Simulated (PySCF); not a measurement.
Gas-phase reaction: 4 H3SiGeH3 + H2 = 4 GeH4 + 2 Si2H5

Energies from PySCF, thermal terms from the rigid-rotor harmonic-oscillator model, ideal gas at 1 bar. † marks an energy on the PBE0/def2-TZVP geometry and frequencies; other levels use their own. MP2 and CCSD(T) freeze the core. 6-31G* has spherical d functions here. Open shells (unrestricted): Si2H5 (multiplicity 2); the rest are closed-shell singlets. Ge: all electrons, no relativistic terms. Si2H5: computed as isolated molecules; such fragments, hydroxides, amides, oligomers or adducts are transient or little studied in the gas. MP2 isn't extrapolated to the basis-set limit. CCSD(T) isn't extrapolated to the basis-set limit.

MP2/def2-TZVPP† gives ΔH°(298 K) = 342 kJ.

Problem. What do CCSD(T)/def2-TZVPP†, HF/6-31G*, MP2/def2-SVP† give?

Solution. CCSD(T)/def2-TZVPP†: 330 kJ; HF/6-31G*: 236 kJ; MP2/def2-SVP†: 303 kJ. For scale, ΔH°(298 K) is 342 kJ at this level, 344 kJ at ωB97M-V/def2-TZVP†, and runs from 227 to 383 kJ over the 20 levels computed.
